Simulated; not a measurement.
**A self-consistent single point of BaTiO₃ (P1, 5 atoms in the cell) with the unnamed code**

Level of theory: PBE0, default PAW files made with PBE (plane waves; the unnamed code).

Input as run:

Input for the unnamed code:
```yaml
# BaTiO3
crystal:
  lattice:
    - [3.990380, 0.000000, 0.000000]
    - [0.000000, 3.990380, 0.000000]
    - [0.000000, 0.000000, 4.102660]
  atoms:
    - { symbol: Ba, position: [0.494841, 0.503267, 0.582748] }
    - { symbol: Ti, position: [-0.006403, -0.001386, 0.112324] }
    - { symbol: O, position: [-0.006834, 0.497303, 0.063606] }
    - { symbol: O, position: [0.527802, 0.007006, 0.056578] }
    - { symbol: O, position: [-0.009406, -0.006191, 0.544734] }
basis:
  ecutwfc: 30.9 Ry
kpoints:
  mp_grid:
    grid: [4, 4, 4]
hamiltonian:
  xc: pbe0
  pseudopotentials:
    kind: paw
scf:
  occupations:
    method: fixed
output:
  forces: true
  eigenvalues: true
  stress: true
```

Output (repeated stretches shortened):

```
WARN output.stress: scf.convergence.dr2_threshold = 1e-7 eV (the SCF's general default) is looser than the 5e-10 eV advised for a printed stress (1e-10 eV for …
WARN output.stress: scf.exx.energy_threshold = 1e-6 eV is looser than the 5e-8 eV advised for a stress under a hybrid functional (1e-8 eV for each atom of the …
WARN dft: RAYON_NUM_THREADS=1 ignored (pool sized by the plan → 1); use --threads N
Pseudopotentials: kind: paw
Pseudopotential: Ba, paw, valence charge 10
Pseudopotential: Ti, paw, valence charge 12
Pseudopotential: O, paw, valence charge 6
davidson cushion auto → on  (no smearing: the cushion is to keep the highest requested band from converging to the state above it …
Crystal: 5 atoms, lattice volume = 65.327 Å³
Basis set: ecut = 420.4159175005146 eV, 1293 PW (Γ), exchange–correlation on 54×54×60 points (8 copies of the dense FFT grid, shifted against one another)
Bands: 25, of which v1, the nominal top of the filled ones, is band 20 counted from 1 (19 counted from 0)
Symmetry: 1 space group operations
Space group: P1 (ITA 1), of the structure as read, at distance tolerance 4.0e-5 Å
k-points: 36 of 64 (time reversal used)
PAW frozen core: Ba, regenerated for the run's functional, and the local potential with it
PAW frozen core: Ti, regenerated for the run's functional, and the local potential with it
PAW frozen core: O, regenerated for the run's functional, and the local potential with it
Initial density: superposition of atomic densities (neutral atoms: chi_scale 0, normalization atom), corrected by the library's trained network
Initial wavefunctions: pseudopotential atomic-orbital guess
Eigensolver: davidson
Functional: x = pbe(κ = 0.804, μ = 0.2195149727645171), c = pbe(β = 0.06672455060314922), warm-up for x = 0.75 pbe(κ = 0.804, μ = 0.2195149727645171) + 0.25 exact, c = pbe(β = 0.06672455060314922)
   [... inner SCF lines left out ...]
SCF 1 stopped early in 3 iterations: F = -10159.510223 eV  dr2 = 1.78e-4
Functional: x = 0.75 pbe(κ = 0.804, μ = 0.2195149727645171) + 0.25 exact, c = pbe(β = 0.06672455060314922)
Exchange kernel: α = 0.2500, full range, Wigner–Seitz truncation, v(0) = 8893.8355 eV·Å³, q-mesh 4×4×4, nearest image of the exchange supercell L = 15.96 Å, …
SCF 2 stopped early in 7 iterations: F = -10162.893503 eV  dr2 = 5.79e-6
hybrid outer 1: dexx = +3.778e-2 eV, tail = 1.02e-4 eV
Exchange kernel: α = 0.2500, full range, Wigner–Seitz truncation, v(0) = 8893.8355 eV·Å³, q-mesh 4×4×4, nearest image of the exchange supercell L = 15.96 Å, …
SCF 3 converged in 6 iterations: F = -10162.892879 eV  dr2 = 6.29e-10
hybrid outer 2: dexx = +2.036e-6 eV, tail = 3.90e-8 eV, Δε = 2.86e-3 eV (about 6.68e-5 eV left of the loop's levels), ΔF = 3.01e-2 eV/Å (tail 3.34e-3)
Exchange kernel: α = 0.2500, full range, Wigner–Seitz truncation, v(0) = 8893.8355 eV·Å³, q-mesh 4×4×4, nearest image of the exchange supercell L = 15.96 Å, …
SCF 4 converged in 3 iterations: F = -10162.892879 eV  dr2 = 4.07e-10
hybrid outer 3: dexx = +1.542e-9 eV, tail = 8.64e-10 eV, Δε = 1.09e-4 eV (about 1.85e-5 eV left of the loop's levels), ΔF = 3.95e-4 eV/Å (tail 4.97e-4)
hybrid SCF converged: 3 outer / 16 inner (+3 warm-up), last move |dexx| = 1.54e-9 eV, tail = 8.64e-10 eV
Stability not checked (fock_operator)
Free energy (F): -10162.892879 eV
Frozen-core exchange: fock
Harris-Foulkes:  -10162.892879 eV  (|F-HF|=8.00e-11)
Internal energy: -10162.892879 eV  (E = F + TS)
E sigma→0 (E₀):  -10162.892879 eV
Fermi energy:    8.826444 eV
--- Per-component energies (eV) ---
  E_band       = -248.256767
  E_kinetic    = 973.572656
  E_local      = -2149.495648  (includes V_loc(G=0)·N_el)
  E_nonlocal   = 197.376594
  E_hartree    = 839.214887
  E_xc         = -380.177943
  E_vxc        = -422.799129  (∫ρ·V_xc dr)
  E_exx        = -133.750382  (= α·E_x^exact, valence–valence)
  E_paw        = -6725.519034  (= ΣΔE_a)
  E_vpaw       = -257.847381  (= ΣTr[D̂ρ^β])
  E_aug_tail   = 0.007373  (compensation charges beyond the density's cutoff)
  E_ewald      = -2783.725299
  E_core_change = -0.396082  (= ΣΔE_core)
  E_smearing   = -0.000000  (= −TS)
  E_closure    = -0.000001  (closes the sum)
  Σ components = -10162.892879   (vs F -10162.892879, Δ=0.00e0)
--- Forces (eV/Å), atoms counted from 1 ---
  atom   1  Ba     0.15252083    -0.12068306     0.21619014
  atom   2  Ti    -0.50719281     0.08882297    -0.66513093
  atom   3  O      0.68023282     0.15070685     0.09352119
  atom   4  O     -0.91130098    -0.20520516     0.20215555
  atom   5  O      0.58568056     0.08637551     0.15331099
  max |Σ_I F_I| component: 5.96e-5 eV/Å
--- Stress (GPa, compression-positive) ---
       -0.913536       0.158821       0.041876
        0.158821      -2.423286       0.030033
        0.041876       0.030033       1.349947
  P = ⅓ Tr σ = -0.6623 GPa (-6.623 kbar)
  The stress holds the Pulay correction. Without it, at fixed plane waves, as pw.x and ABINIT print it: P = -1.0545 GPa
--- Band table (eV; the first three rows and the last of 36) ---
  k-point 0: bands = ["-51.8983", "-26.6458", "-26.5066", "-26.4503", "-17.5022", "-9.8151", "-9.2055", "-8.9674", "-1.6754", "-1.6492", "-1.6343", "6.0382", "6.1851", "6.2072", "6.8816", "6.9102", "7.4011", "7.9508", "8.2594", "8.2832", "13.1136", [...]
  k-point 1: bands = ["-51.8981", "-26.6657", "-26.5056", "-26.4492", "-17.4456", "-9.8082", "-9.2068", "-8.9557", "-1.5726", "-1.5645", "-1.4212", "5.1159", "5.9674", "5.9859", "6.4862", "6.6031", "7.1130", "7.2836", "8.1530", "8.1688", "13.1600", [...]
  k-point 2: bands = ["-51.8978", "-26.6859", "-26.5045", "-26.4481", "-17.3875", "-9.9153", "-9.0771", "-8.9422", "-1.4911", "-1.4820", "-1.1741", "4.2550", "5.6958", "5.7242", "6.1981", "6.4079", "6.7478", "6.8604", "8.0457", "8.0599", "13.2161", [...]
  k-point 35: bands = ["-51.8961", "-26.6779", "-26.5538", "-26.4978", "-17.2174", "-9.1565", "-8.8166", "-8.6984", "-2.4702", "-2.4579", "-2.3021", "3.9002", "4.6258", "4.7502", "6.0230", "6.0813", "6.1071", "8.3838", "8.4597", "8.8264", "15.5480", [...]
```

The run converged, with 19 iterations in all over 4 SCF loops.

The starting cell comes from a database of computed structures (which also holds hypothetical and non-ambient phases and stackings), without a prior relaxation at this level. Its atoms were displaced at random from the sites of space group no. 99. The unnamed code's pressure includes its estimate of the finite-basis (Pulay) stress.

Cost on one core of a shared machine: roughly 2 min.
